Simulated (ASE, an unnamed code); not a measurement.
# H6C3NClO (P2_1/c) (192 atoms): geometry optimisation

Wanted: the relaxed structure of H6C3NClO (P2_1/c) (192 atoms) and its electronic structure.

Program: the unnamed code. Level of theory: Kohn-Sham DFT, PBE+D4, PAW (set soft_2), plane waves. Results are calculated unless marked as measured.

### 1. The starting structure

The cell holds 192 atoms: 96 H, 48 C, 16 N, 16 Cl and 16 O. Its edges and angles: a = 13.760 Å, b = 16.402 Å, c = 9.298 Å, α = 90.0°, β = 105.6°, γ = 90.0°. It derives from H6C3NClO (P2_1/c), repeated 2×2×1. H6C3NClO, space group P2_1/c, structure from the Crystallography Open Database, 2 x 2 x 1 conventional cells; every coordinate displaced by a Gaussian of 0.03 Å; bonds to H set to neutron lengths (C-H 1.089, N-H 1.015, O-H 0.983, B-H 1.19 Å) where the listed ones are shorter.

What the set-up can't give: Only the Γ point is sampled, in a cell whose shortest periodic width is 9 Å.

### 2. Single point at the start

A single point comes first, to see the forces before anything moves.

The input, input.yaml:

```yaml
crystal:
  lattice:
    - [13.76, 0.0, 0.0]
    - [0.0, 16.402, 0.0]
    - [-2.49885, 0.0, 8.95592]
  atoms:
    - { symbol: H, position: [0.29569, 0.13069, 0.33652] }
    - { symbol: H, position: [0.20255, 0.37902, 0.15958] }
    - { symbol: H, position: [0.20319, 0.3718, 0.66577] }
    - { symbol: H, position: [0.29953, 0.11982, 0.83627] }
    - { symbol: H, position: [0.24319, 0.04313, 0.38131] }
    - { symbol: H, position: [0.25861, 0.2942, 0.1205] }
    - { symbol: H, position: [0.2599, 0.45867, 0.61476] }
    - { symbol: H, position: [0.23761, 0.20902, 0.88227] }
    - { symbol: H, position: [0.02471, 0.2389, 0.72029] }
    - { symbol: H, position: [0.47196, 0.4896, 0.77154] }
    - { symbol: H, position: [0.4734, 0.26378, 0.28206] }
    - { symbol: H, position: [0.02321, 0.0112, 0.22238] }
    - { symbol: H, position: [0.48242, 0.14964, 0.79432] }
    - { symbol: H, position: [0.02122, 0.40094, 0.70997] }
    - { symbol: H, position: [0.01843, 0.34963, 0.20898] }
    - { symbol: H, position: [0.48106, 0.0983, 0.28848] }
    - { symbol: H, position: [0.38598, 0.21936, 0.48172] }
    - { symbol: H, position: [0.11562, 0.46782, 0.0229] }
    - { symbol: H, position: [0.12247, 0.28042, 0.51502] }
    - { symbol: H, position: [0.38434, 0.0307, 0.97712] }
    - { symbol: H, position: [0.34092, 0.23163, 0.63415] }
    - { symbol: H, position: [0.16219, 0.47994, 0.86434] }
    - { symbol: H, position: [0.15826, 0.26977, 0.3628] }
    - { symbol: H, position: [0.34405, 0.01908, 0.14169] }
    - { symbol: C, position: [0.32504, 0.11097, 0.55857] }
    - { symbol: C, position: [0.17543, 0.35929, 0.93771] }
    - { symbol: C, position: [0.17601, 0.38877, 0.44448] }
    - { symbol: C, position: [0.32768, 0.1441, 0.05813] }
    - { symbol: C, position: [0.38294, 0.19042, 0.58738] }
    - { symbol: C, position: [0.11374, 0.43948, 0.91256] }
    - { symbol: C, position: [0.11354, 0.31017, 0.41803] }
    - { symbol: C, position: [0.3809, 0.06093, 0.08398] }
    [... 154 atom lines left out ...]
    - { symbol: Cl, position: [0.93443, 0.8815, 0.38889] }
    - { symbol: Cl, position: [0.56413, 0.6342, 0.11049] }
    - { symbol: O, position: [0.81969, 0.56739, 0.6535] }
    - { symbol: O, position: [0.677, 0.81446, 0.84023] }
    - { symbol: O, position: [0.67728, 0.93362, 0.3364] }
    - { symbol: O, position: [0.82415, 0.68308, 0.15765] }
kpoints:
  mp_grid: { grid: [1, 1, 1] }
hamiltonian:
  xc: pbe
  dispersion: d4
scf:
  occupations: { method: fixed }
output:
  forces: true
  stress: true
  populations: true
  dos:
    method: { smearing: { sigma: 0.1 } }
    de: 0.1
    projected: { site_lists: { C: [C], Cl: [Cl], H: [H], "N": ["N"], O: [O] } }
  eigenvalues: true
```

Started as:

```sh
> dft run input.yaml --threads 4 --pin off --max-ram 8192MiB --backend cpu --events-out ev --progress --plain --runs-dir out
```

Numbers of over 12 decimals in the logs are rounded to 6 here.

The program printed:

```text
Engine: dft, aarch64-unknown-linux-gnu
Pseudopotentials: kind: paw
Pseudopotential: H, paw, valence charge 1, recommended cutoff 420 eV (normal), H.paw
Pseudopotential: C, paw, valence charge 4, recommended cutoff 420 eV (normal), C.paw
Pseudopotential: N, paw, valence charge 5, recommended cutoff 420 eV (normal), N.paw
Pseudopotential: Cl, paw, valence charge 7, recommended cutoff 420 eV (normal), Cl.paw
Pseudopotential: O, paw, valence charge 6, recommended cutoff 420 eV (normal), O.paw
[... 5 lines on functional and potentials left out ...]
Crystal: 192 atoms, lattice volume = 2021.275 Å³
Basis set: ecut = 420 eV, 39499 PW (Γ), exchange–correlation on 192×240×128 points (8 copies of the dense FFT grid, shifted against one another)
Bands: 480, of which v1, the nominal top of the filled ones, is band 288 counted from 1 (287 counted from 0)
Symmetry: 1 space group operations
Space group: P1 (ITA 1), of the structure as read, at distance tolerance 1.3e-4 Å
k-points: 1
[... 11 lines on functional and potentials left out ...]
Initial density: superposition of atomic densities (neutral atoms: chi_scale 0, normalization atom), corrected by the library's trained network
Initial wavefunctions: pseudopotential atomic-orbital guess
Functional: x = pbe(κ = 0.804, μ = 0.219515), c = pbe(β = 0.066725)
SCF iter   1: F=—  HF=-46100.512586 eV  |F-HF|=—  |Δ(HF+E_count)|=         —  Δρ=3.65e-3  dr2=2.81e-1  ethr=1.77e-3  ⟨swp⟩=5.0  Hψ=1713  notcnv=0  defer=188
preconditioner: auto → Resta (q_TF=auto, 2.213 Å⁻¹)  ε∞=2.6  [insulator: Δε(μ)=4.634 eV  Ē_g=15.790 eV  n_scr=366 (ndim 8)  ℏωp=19.8 eV  f_vac=0.141  ε∞_Penn≈2.6]
SCF iter   2: F=—  HF=-46100.477337 eV  |F-HF|=—  |Δ(HF+E_count)|=   3.52e-2  Δρ=1.84e-3  dr2=4.46e-2  ethr=4.88e-5  ⟨swp⟩=2.0  Hψ=842  notcnv=0  defer=190
SCF iter   3: F=—  HF=-46100.482182 eV  |F-HF|=—  |Δ(HF+E_count)|=   4.85e-3  Δρ=8.53e-4  dr2=1.30e-2  ethr=7.74e-6  ⟨swp⟩=4.0  Hψ=585  notcnv=0  defer=190
SCF iter   4: F=—  HF=-46100.485851 eV  |F-HF|=—  |Δ(HF+E_count)|=   3.67e-3  Δρ=3.11e-4  dr2=1.85e-3  ethr=2.25e-6  ⟨swp⟩=3.0  Hψ=580  notcnv=0  defer=190
SCF iter   5: F=—  HF=-46100.486140 eV  |F-HF|=—  |Δ(HF+E_count)|=   2.89e-4  Δρ=9.28e-5  dr2=1.88e-4  ethr=3.22e-7  ⟨swp⟩=2.0  Hψ=577  notcnv=0  defer=190
SCF iter   6: F=—  HF=-46100.486258 eV  |F-HF|=—  |Δ(HF+E_count)|=   1.18e-4  Δρ=5.67e-5  dr2=6.00e-5  ethr=3.27e-8  ⟨swp⟩=2.0  Hψ=580  notcnv=0  defer=190
SCF iter   7: F=—  HF=-46100.487052 eV  |F-HF|=—  |Δ(HF+E_count)|=   7.94e-4  Δρ=1.81e-5  dr2=5.94e-6  ethr=1.04e-8  ⟨swp⟩=2.0  Hψ=768  notcnv=0  defer=190
SCF iter   8: F=—  HF=-46100.487054 eV  |F-HF|=—  |Δ(HF+E_count)|=   2.27e-6  Δρ=5.97e-6  dr2=6.51e-7  ethr=1.03e-9  ⟨swp⟩=2.0  Hψ=580  notcnv=0  defer=190
SCF iter   9: F=—  HF=-46100.487055 eV  |F-HF|=—  |Δ(HF+E_count)|=   5.32e-7  Δρ=2.52e-6  dr2=1.18e-7  ethr=1.13e-10  ⟨swp⟩=2.0  Hψ=580  notcnv=0  defer=190
SCF iter  10: F=-46100.487055 eV  HF=-46100.487055 eV  |F-HF|=2.18e-9  |Δ(HF+E_count)|=   5.42e-8  Δρ=1.07e-6  dr2=2.09e-8  ethr=1.74e-11  ⟨swp⟩=16.0  Hψ=3404  notcnv=0
SCF 1 converged in 10 iterations: F = -46100.487055 eV  dr2 = 2.09e-8
  greatest PAW one-centre occupation: 0.908 electrons in one spin orbital (limit 2), on the Cl atom at site 40 (counted from 0), in its partial waves of l = 0
SCF converged after 10 iterations
Free energy (F): -46100.487055 eV
Harris-Foulkes:  -46100.487055 eV  (|F-HF|=2.18e-9)
Internal energy: -46100.487055 eV  (E = F + TS)
E sigma→0 (E₀):  -46100.487055 eV
Fermi energy:    0.193921 eV
--- Per-component energies (eV) ---
  E_band       = -3930.966445
  E_kinetic    = 13241.069898
  E_local      = -34489.840996  (includes V_loc(G=0)·N_el)
  E_nonlocal   = 3448.046400
  E_hartree    = 11870.327357
  E_xc         = -7006.527944
  E_vxc        = -8621.164276  (∫ρ·V_xc dr)
  E_paw        = -19961.707300  (= ΣΔE_a)
  E_vpaw       = -1249.646547  (= ΣTr[D̂ρ^β])
  E_aug_tail   = -0.086201  (compensation charges beyond the density's cutoff)
  E_ewald      = -13189.664584
  E_disp       = -12.103684  (pairwise vdW)
  E_smearing   = -0.000000  (= −TS)
  E_closure    = 0.000000  (closes the sum)
  Σ components = -46100.487055   (vs F -46100.487055, Δ=0.00e0)
--- Forces (eV/Å), atoms counted from 1 ---
  atom   1  H      0.35005032     0.72582737    -0.99326744
  atom   2  H     -0.42403774     0.84864259     1.44642591
  atom   3  H     -0.09532990    -0.20945872     0.37912170
  atom   4  H      0.22314757    -0.41460407    -0.87097758
  atom   5  H     -0.80432394    -1.50771331    -0.38330276
  atom   6  H      2.34564074    -3.43670880     1.15282196
  atom   7  H     -0.11026168     0.17715117    -0.09017809
  atom   8  H      0.80687344    -0.83341886     0.03136313
  atom   9  H     -0.06133545    -0.67409453    -0.13486462
  atom  10  H      0.40410063    -0.84158916     0.65955310
  atom  11  H     -0.56908466    -1.58672513    -0.66613404
  atom  12  H      0.99027189    -1.16182871     0.37517838
  atom  13  H     -0.16376180     0.12637130    -0.29102066
  atom  14  H     -0.13001655     0.02761824    -0.11970351
[...]
atom 191  O      0.99984677     2.32136286    -2.19954668
  atom 192  O     -1.36646640     2.50939506     2.84443865
  max |Σ_I F_I| component: 4.06e-5 eV/Å
--- Stress (GPa, compression-positive) ---
        2.154532      -0.318564      -1.150874
       -0.318564       2.940717      -0.437355
       -1.150873      -0.437355       5.275647
  P = ⅓ Tr σ = 3.4570 GPa (34.570 kbar)
--- Band table (eV) ---
  k-point 0: bands = ["-21.7383", "-21.3917", "-20.7828", "-20.5678", [... 464 levels ...], "11.8866", "11.9154", "11.9512", "11.9823", "12.0186", "12.0516", "12.0729", "12.1095", "12.1999", "12.2364", "12.2636", "12.3121"]
--- Löwdin populations: 192 sites ---
  site symbol       q [e]
     0      H      0.6723
     1      H      0.6773
     2      H      0.6833
[...]
191      O      6.4641
  spilling = 0.011809 (of n_electrons = 576.000000)
```

It took 52 s on 4 threads of Arm Neoverse V1, shared host; peak memory 2.9 GiB; 3.4 min of CPU time.

In the SCF lines HF is the Harris–Foulkes energy and dr2 the Hartree energy of the density residual, in eV; the loop may stop once dr2 is under the threshold and the program's other checks hold. Hψ counts applications of the Hamiltonian.

The run gave:

| Property | Result |
| --- | --- |
| free energy | -46100.4871 eV |
| free energy per atom | -240.1067 eV/atom |
| SCF cycles | 10 |
| pressure | 3.457 GPa |
| r.m.s. force component | 1.64 eV/Å |
| longest force | 11.08 eV/Å |
| Fermi energy | 0.1939 eV |
| gap (highest filled to lowest empty level) | 4.588 eV |
| spilling of the projection | 0.01181 |

The r.m.s. force component of 1.6 eV/Å and the pressure of 3.5 GPa set the starting point.

Neighbours are counted within 1.34 Å (H-C), 1.27 Å (H-N), 1.85 Å (C-C), 2.17 Å (C-Cl), 1.77 Å (C-N), 1.68 Å (C-O).

Length of the force by element and coordination:

```csv
element,coordination,atoms,mean length of the force (eV/Å),spread,least,most
C,all,48,3.38,2.08,1.16,11.1
C,3,16,3.85,2.82,1.22,11.1
C,4,32,3.15,1.53,1.16,7.93
Cl,all,16,0.731,0.663,0.0517,2.35
H,all,96,1.27,1.15,0.117,5.63
N,all,16,3.06,1.57,1.23,5.72
O,all,16,3.34,2.83,0.327,10.7
```

### 3. Relaxation

With the cell held, the atoms are moved downhill towards a nearby minimum.

input.yaml, the sections that differ from step 2:

```yaml
output:
  forces: true
relax:
  f_tol: 0.03
  max_steps: 200
# crystal, kpoints, hamiltonian, scf: as in step 2
```

The program printed:

```text
[...]
Crystal: 192 atoms, lattice volume = 2021.275 Å³
Basis set: ecut = 420 eV, 39499 PW (Γ), exchange–correlation on 192×240×128 points (8 copies of the dense FFT grid, shifted against one another)
Bands: 480, of which v1, the nominal top of the filled ones, is band 288 counted from 1 (287 counted from 0)
Symmetry: 1 space group operations
[...]
k-points: 1
[...]
SCF iter   1: F=—  HF=-46100.507507 eV  |F-HF|=—  |Δ(HF+E_count)|=         —  Δρ=3.66e-3  dr2=2.83e-1  ethr=1.77e-3  ⟨swp⟩=5.0  Hψ=1512  notcnv=0  defer=188
[...]
SCF iter   3: F=—  HF=-46100.482053 eV  |F-HF|=—  |Δ(HF+E_count)|=   4.46e-3  Δρ=8.62e-4  dr2=1.31e-2  ethr=7.87e-6  ⟨swp⟩=4.0  Hψ=585  notcnv=0  defer=86
automatic band count: iteration 3 solves 376 bands in place of 480: the levels show a gap, and the empty bands left out lie too high to hold charge; the band table lists the bands solved (type scf.n_extra_bands for more)
SCF iter   4: F=—  HF=-46100.486614 eV  |F-HF|=—  |Δ(HF+E_count)|=   4.56e-3  Δρ=3.08e-4  dr2=1.81e-3  ethr=2.28e-6  ⟨swp⟩=2.0  Hψ=663  notcnv=0  defer=86
[...]
SCF iter   7: F=-46100.487052 eV  HF=-46100.487052 eV  |F-HF|=5.05e-7  |Δ(HF+E_count)|=   9.54e-6  Δρ=1.84e-5  dr2=6.16e-6  ethr=3.91e-9  ⟨swp⟩=4.0  Hψ=1244  notcnv=0
SCF 1 converged in 7 iterations: F = -46100.487052 eV  dr2 = 6.16e-6
[...]
relax step   1: F+E_penalty+E_count = -46100.48705176 eV  Δ(F+E_penalty+E_count) = +0.000e0 eV  max|allowed force component| = 9.261e0 eV/Å  Δτ_max = 0.0000 Å  (7 SCF iters, dr2 threshold 2.25e-5 eV, accepted)
[...]
relax step   2: F+E_penalty+E_count = -46107.70218291 eV  Δ(F+E_penalty+E_count) = -7.215e0 eV  max|allowed force component| = 3.088e0 eV/Å  Δτ_max = 0.1946 Å  (7 SCF iters, dr2 threshold 1.00e-4 eV, accepted)
[...]
relax step   3: F+E_penalty+E_count = -46109.01169999 eV  Δ(F+E_penalty+E_count) = -1.310e0 eV  max|allowed force component| = 1.156e0 eV/Å  Δτ_max = 0.2000 Å  (7 SCF iters, dr2 threshold 1.00e-4 eV, accepted)
[...]
relax step   4: F+E_penalty+E_count = -46109.36008747 eV  Δ(F+E_penalty+E_count) = -3.484e-1 eV  max|allowed force component| = 3.782e-1 eV/Å  Δτ_max = 0.1903 Å  (6 SCF iters, dr2 threshold 1.00e-4 eV, accepted)
[...]
relax step   5: F+E_penalty+E_count = -46109.41790116 eV  Δ(F+E_penalty+E_count) = -5.781e-2 eV  max|allowed force component| = 2.705e-2 eV/Å  Δτ_max = 0.0792 Å  (6 SCF iters, dr2 threshold 1.53e-5 eV, accepted)
[...]
relax step   6: F+E_penalty+E_count = -46109.41790413 eV  Δ(F+E_penalty+E_count) = -2.962e-6 eV  max|allowed force component| = 2.711e-2 eV/Å  Δτ_max = 0.0000 Å  (4 SCF iters, accepted)
[...]
relax step   7: F+E_penalty+E_count = -46109.42295975 eV  Δ(F+E_penalty+E_count) = -5.056e-3 eV  max|allowed force component| = 2.282e-2 eV/Å  Δτ_max = 0.0335 Å  (8 SCF iters, accepted)
SCF converged after 8 iterations
Free energy (F): -46109.422960 eV
[...]
Internal energy: -46109.422960 eV  (E = F + TS)
E sigma→0 (E₀):  -46109.422960 eV
Fermi energy:    0.017965 eV
[...]
--- Forces (eV/Å), atoms counted from 1 ---
  atom   1  H      0.00085594     0.00170567    -0.00214587
  atom   2  H     -0.00183007     0.00243584     0.00544255
  atom   3  H     -0.00596754    -0.00066307     0.00882036
  atom   4  H      0.00337142    -0.00144853     0.00146217
  atom   5  H     -0.00136542    -0.00303952    -0.00211511
  atom   6  H      0.00030017    -0.02025128     0.00389516
  atom   7  H     -0.00058733    -0.00210625     0.00068113
  atom   8  H      0.00393808    -0.00368995    -0.00013245
  atom   9  H     -0.00340305     0.00057825     0.00040854
  atom  10  H      0.00216518    -0.00402989     0.00107343
  atom  11  H     -0.00278035    -0.00085736    -0.00347984
  atom  12  H      0.00293066    -0.00106957    -0.00011160
  atom  13  H      0.00154299     0.00010306    -0.00177728
  atom  14  H      0.00302690     0.00176878     0.00160828
[...]
atom 191  O      0.00131117    -0.00147544    -0.00039917
  atom 192  O      0.00114020     0.00422599     0.00150778
  max |Σ_I F_I| component: 1.08e-4 eV/Å
--- Relaxed structure (7 steps of the walk, 7 accepted, 0 SCFs on fresh bases) ---
  F+E_penalty+E_count = -46109.42295975 eV   max|allowed force component| = 2.282e-2 eV/Å
  atoms:
    - { symbol: H, position: [0.293042, 0.127917, 0.327801] }
    - { symbol: H, position: [0.205899, 0.377354, 0.170069] }
    - { symbol: H, position: [0.207004, 0.371421, 0.669790] }
    - { symbol: H, position: [0.293520, 0.121498, 0.828290] }
[...]
- { symbol: O, position: [0.817641, 0.685216, 0.161312] }
```

Elapsed: 2.5 min, on 4 threads; peak memory 2.6 GiB.

The steps of the relaxation:

```csv
step,energy less that of the first step (eV),largest force component (eV/Å)
1,0.0000,9.2607
2,-7.2151,3.0880
3,-8.5246,1.1561
4,-8.8730,0.3782
5,-8.9308,0.0271
6,-8.9309,0.0271
7,-8.9359,0.0228
```

The atoms that moved most (Å):

```csv
atom,dx,dy,dz,length
H51,0.024,0.055,0.159,0.170
H148,-0.073,0.119,-0.081,0.161
H168,-0.132,0.005,0.073,0.151
H101,0.101,-0.041,0.101,0.149
H98,0.108,-0.013,0.095,0.144
H6,-0.029,-0.126,-0.062,0.143
C81,0.033,0.121,-0.068,0.143
H111,-0.010,-0.111,-0.077,0.136
```

The relaxation changed the energy by -46.5 meV/atom, and atoms moved by 0.077 Å r.m.s., 0.17 Å at most.

### 4. Distances and neighbours after relaxation

Bonds before and after, by the cutoffs listed below:

| pair | bonds before | bonds after | mean before (Å) | mean after (Å) | spread before (Å) | spread after (Å) |
| --- | --- | --- | --- | --- | --- | --- |
| H-C | 64 | 64 | 1.095 | 1.097 | 0.046 | 0.004 |
| H-N | 32 | 32 | 1.018 | 1.030 | 0.040 | 0.003 |
| C-C | 32 | 32 | 1.509 | 1.517 | 0.049 | 0.002 |
| C-Cl | 16 | 16 | 1.790 | 1.814 | 0.043 | 0.000 |
| C-N | 16 | 16 | 1.336 | 1.332 | 0.036 | 0.000 |
| C-O | 16 | 16 | 1.217 | 1.257 | 0.040 | 0.000 |

Density 1.41 g/cm³, 10.53 Å³ an atom.

Pair distribution functions g(r), in bins of 0.2 Å:

```csv
r (Å),total,H-H,H-C,H-Cl,H-N,H-O,C-C
1.00,3.14,0.00,7.25,0.00,15.95,0.00,0.00
1.20,0.98,0.00,2.21,0.00,0.00,0.00,0.00
1.40,0.40,0.00,0.00,0.00,0.00,0.00,0.00
1.60,0.60,0.00,0.00,0.00,0.00,0.00,9.60
1.80,1.07,2.66,0.00,0.00,0.00,2.38,0.00
2.00,0.51,0.00,1.29,0.00,0.00,2.26,0.00
2.20,1.18,0.56,3.60,0.00,0.00,0.00,0.00
2.40,0.85,1.09,0.00,2.97,0.00,1.11,0.00
2.60,1.09,1.69,0.88,0.00,1.31,2.73,1.75
2.80,0.55,0.42,0.67,1.21,0.00,1.09,0.00
3.00,1.25,1.58,0.30,2.62,2.75,0.98,0.00
3.20,0.80,0.99,0.81,1.58,0.96,0.83,0.00
3.40,0.59,0.24,0.97,0.73,0.61,1.46,0.00
3.60,1.08,0.81,1.25,0.62,0.00,1.35,0.00
3.80,1.19,0.47,1.00,2.73,1.14,0.59,0.00
4.00,1.11,1.20,1.24,1.29,1.49,0.53,0.35
4.20,1.09,1.33,0.97,0.43,2.46,0.00,2.90
4.40,0.69,0.96,0.71,0.85,0.86,0.97,0.51
4.60,1.15,1.33,0.92,1.44,0.78,0.68,1.74
4.80,0.91,1.39,0.75,0.51,0.59,0.73,1.81
5.00,1.04,0.66,1.01,1.35,0.47,1.50,1.10
5.20,0.96,0.41,0.96,0.62,1.55,1.50,1.24
5.40,1.02,1.41,0.82,0.28,1.06,1.04,1.15
5.60,1.07,1.01,1.44,0.54,1.05,0.53,1.40
5.80,0.97,0.98,0.82,1.12,0.58,1.01,1.00
6.00,0.99,1.24,0.98,0.69,1.27,0.91,0.70
6.20,1.19,0.94,1.54,0.56,1.44,1.67,0.94
6.40,1.07,0.86,1.11,1.39,0.97,1.33,0.89
```

Bonds by pair of elements; cutoffs follow the first minimum of g(r), held within bounds set by covalent radii, and pairs that aren't listed don't count as bonded:

```csv
pair A-B,cutoff (Å),bonds,mean length (Å),spread (Å),shortest (Å),B about A,A about B
H-C,1.34,64,1.10,0.004,1.09,0.667,1.33
H-N,1.27,32,1.03,0.003,1.03,0.333,2
C-C,1.85,32,1.52,0.002,1.51,1.33,1.33
C-Cl,2.17,16,1.81,0,1.81,0.333,1
C-N,1.73,16,1.33,0,1.33,0.333,1
C-O,1.68,16,1.26,0,1.26,0.333,1
```

How many atoms have how many bonded neighbours:

```csv
element,mean,1,3,4
C,3.67,0,16,32
Cl,1,16,0,0
H,1,96,0,0
N,3,0,16,0
O,1,16,0,0
```

Bond angles, per cent of each kind in bins of 5°:

```csv
angle (°),C-C-H,H-C-H,C-N-H,Cl-C-H,C-C-C
105–110,33.3,100.0,0.0,100.0,0.0
110–115,66.7,0.0,0.0,0.0,100.0
115–120,0.0,0.0,46.9,0.0,0.0
120–125,0.0,0.0,53.1,0.0,0.0
```

Bond angles (no mean is given where the spread exceeds 20°):

| angle | count | mean (°) | spread (°) |
| --- | --- | --- | --- |
| C-C-H | 96 | 110 | 2 |
| H-C-H | 32 | 108 | 1 |
| C-N-H | 32 | 120 | 0.5 |
| Cl-C-H | 32 | 106 | 0.1 |
| C-C-C | 16 | 112 | 0 |

Bond length by coordination (bonds to H left out):

```
element  coordination  atoms  mean bond length (Å)
      C             3     16                  1.37
      C             4     32                  1.59
```

Counting bonds as in the table, 67 % of C atoms have 4, all Cl atoms have 1, all H atoms have 1 and all N atoms have 3 bonded neighbours. The C-C-H angle averages 110° with a spread of 2°.

[end of part 1 of 2]

[Logs are printed without paths, hosts, clocks, repeated set-up lines and the standing remarks that a program may print on its own settings, such as how far it seeks lower states.]

[Hosts, paths, dates, database ids (printed as entryN), source tags and the programs' standing remarks are cut or masked in the printed files.]
